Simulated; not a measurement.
composition Si7Ge, cell Si56Ge8, brought to this temperature after a much hotter stage, at a temperature that wasn't checked against the liquidus, so perhaps supercooled [in the run: it was liquid; mean temperature 1722 K (target 1780 K); density 2.77 g/cm³, volume +6 % from the start cell's; mean pressure -0.7 GPa against a target of 0; one k-point, which a denser mesh shifts by 0.1 GPa in pressure and 0.10 eV/Å in forces]. The atoms began on random sites, so units and networks may differ from a laboratory melt's. Bonds are counted up to Ge-Ge 3.86 Å, Ge-Si 3.42 Å, Si-Si 3.42 Å.

Task: What distribution of Ge-Si-Si angles does PBE give?

Result: mean 99°, standard deviation 33°.
(angle (°), p (1/°)): (1.5, 0.0000); (4.5, 0.0000); (7.5, 0.0000); (10.5, 0.0000); (13.5, 0.0000); (16.5, 0.0000); (19.5, 0.0000); (22.5, 0.0000); (25.5, 0.0000); (28.5, 0.0000); (31.5, 0.0000); (34.5, 0.0000); (37.5, 0.0000); (40.5, 0.0005); (43.5, 0.0023); (46.5, 0.0053); (49.5, 0.0079); (52.5, 0.0094); (55.5, 0.0101); (58.5, 0.0099); (61.5, 0.0100); (64.5, 0.0095); (67.5, 0.0095); (70.5, 0.0097); (73.5, 0.0100); (76.5, 0.0102); (79.5, 0.0096); (82.5, 0.0102); (85.5, 0.0100); (88.5, 0.0105); (91.5, 0.0098); (94.5, 0.0103); (97.5, 0.0099); (100.5, 0.0103); (103.5, 0.0095); (106.5, 0.0096); (109.5, 0.0094); (112.5, 0.0088); (115.5, 0.0087); (118.5, 0.0081); (121.5, 0.0088); (124.5, 0.0078); (127.5, 0.0076); (130.5, 0.0072); (133.5, 0.0071); (136.5, 0.0068); (139.5, 0.0068); (142.5, 0.0058); (145.5, 0.0055); (148.5, 0.0052); (151.5, 0.0046); (154.5, 0.0046); (157.5, 0.0038); (160.5, 0.0034); (163.5, 0.0028); (166.5, 0.0023); (169.5, 0.0020); (172.5, 0.0014); (175.5, 0.0008); (178.5, 0.0003)
